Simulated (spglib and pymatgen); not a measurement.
# Sm₂Ge₅Ir₃: a form to analyse

An unreduced description of a crystal follows.

```
Sm2Ge5Ir3
1.0
   -1.03666     8.26829     0.85804
   -8.39049     6.92763     4.63948
   -3.30325     0.98443     7.63511
Ge Ir Sm
10 6 4
Cartesian
 -3.03181   5.33318   4.25578
 -9.02033  13.20016   5.80381
 -4.72772   6.77732   2.78853
 -7.71858  12.03755   9.89402
 -7.32442  11.75602   7.27106
 -2.70243   7.93986   4.71536
 -7.03871   8.68540   4.06638
 -7.63681   7.48022   7.80068
 -0.95922   3.66584   0.70475
 -5.01342   9.84794   5.99321
 -7.46335   9.43768   6.43734
 -4.58879   9.09566   3.62225
-10.42024   7.30140  10.83422
 -9.20867  13.31176   8.31295
 -3.89849   3.94808   6.00244
 -2.84347   5.22158   1.74664
 -6.62338  11.83808   4.10618
 -9.72827   9.82401   8.58490
 -5.62712   9.69376   9.10980
 -5.42876   6.69525   5.95341
```

### Question
Determine the space group and list the independent atoms.

### Answer
Orthorhombic, point group mmm, Pearson symbol oI40; the primitive cell holds 20 atoms. Sites, in one of the equivalent choices of origin:

Space group Ibam (No. 72); a = 10.204 Å, b = 11.829 Å, c = 6.055 Å, α = β = γ = 90.00°

| atom | site | symmetry | x | y | z |
|---|---|---|---|---|---|
| Sm | 8j | ..m | 0.2730 | 0.1325 | 0.0000 |
| Ge | 4b | 222 | 0.0000 | 0.5000 | 0.2500 |
| Ge | 8g | .2. | 0.0000 | 0.2246 | 0.2500 |
| Ge | 8j | ..m | 0.3404 | 0.4000 | 0.0000 |
| Ir | 8j | ..m | 0.1109 | 0.3587 | 0.0000 |
| Ir | 4a | 222 | 0.0000 | 0.0000 | 0.2500 |

Coordinates from mp-983234 of the Materials Project (computed, not measured). Worked out with spglib and pymatgen to 0.01 Å.
